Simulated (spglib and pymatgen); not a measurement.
## BiSe in P-3m1

Space group P-3m1 (No. 164); a = b = 4.228 Å, c = 24.147 Å, α = β = 90.00°, γ = 120.00°

```tsv
atom	site	symmetry	x	y	z
Bi	2d	3m.	0.6667	0.3333	0.4636
Bi	2d	3m.	0.3333	0.6667	0.2851
Bi	2c	3m.	0.0000	0.0000	0.1276
Se	2c	3m.	0.0000	0.0000	0.3488
Se	2d	3m.	0.6667	0.3333	0.2073
Se	2d	3m.	0.3333	0.6667	0.0653
```

Q: Generate every atomic position in the conventional cell.

A: 12 atoms, in fractional coordinates:

```
atom       x       y       z
----  ------  ------  ------
Bi    0.3333  0.6667  0.5364
Bi    0.6667  0.3333  0.4636
Bi    0.3333  0.6667  0.2851
Bi    0.6667  0.3333  0.7149
Bi    0.0000  0.0000  0.1276
Bi    0.0000  0.0000  0.8724
Se    0.0000  0.0000  0.3488
Se    0.0000  0.0000  0.6512
Se    0.3333  0.6667  0.7927
Se    0.6667  0.3333  0.2073
Se    0.3333  0.6667  0.0653
Se    0.6667  0.3333  0.9347
```

Structure: Materials Project mp-27902, relaxed with DFT. Analysis: spglib and pymatgen, 0.01 Å.
